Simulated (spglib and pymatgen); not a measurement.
```cif
data_Cl10K2Na8
_chemical_formula_sum 'K2 Na8 Cl10'
_space_group_name_H-M_alt 'C2/m'
_space_group_IT_number 12
_space_group_name_Hall '-C 2y'
_cell_length_a 13.46979
_cell_length_b 4.04388
_cell_length_c 10.00776
_cell_angle_alpha 90.000
_cell_angle_beta 119.507
_cell_angle_gamma 90.000
loop_
_space_group_symop_operation_xyz
  'x, y, z'
  '-x, -y, -z'
  '-x, y, -z'
  'x, -y, z'
  'x+1/2, y+1/2, z'
  '-x+1/2, -y+1/2, -z'
  '-x+1/2, y+1/2, -z'
  'x+1/2, -y+1/2, z'
loop_
_atom_site_label
_atom_site_type_symbol
_atom_site_symmetry_multiplicity
_atom_site_Wyckoff_symbol
_atom_site_fract_x
_atom_site_fract_y
_atom_site_fract_z
_atom_site_occupancy
K1 K 2 a 0.00000 0.00000 0.00000 1
Na1 Na 4 i 0.09710 0.50000 0.40207 1
Na2 Na 4 i 0.20029 0.00000 0.79186 1
Cl1 Cl 4 i 0.20651 0.00000 0.31438 1
Cl2 Cl 4 i 0.39053 0.00000 0.11264 1
Cl3 Cl 2 c 0.50000 0.50000 0.50000 1
```

Do the factor-group analysis of the Γ-point phonons.

Point group 2/m, 10 atoms in the primitive cell, 30 modes. Γ = 8Ag + 4Bg + 6Au + 12Bu. Acoustic: Au + 2Bu. IR active: 5Au + 10Bu. Raman active: 8Ag + 4Bg. Silent: none. (Labels as in phonopy's character tables, standard setting.)

The structure is the DFT-relaxed one (GGA, GGA+U or r2SCAN) of Materials Project entry mp-1223378. (spglib and pymatgen; tolerance 0.01 Å.)
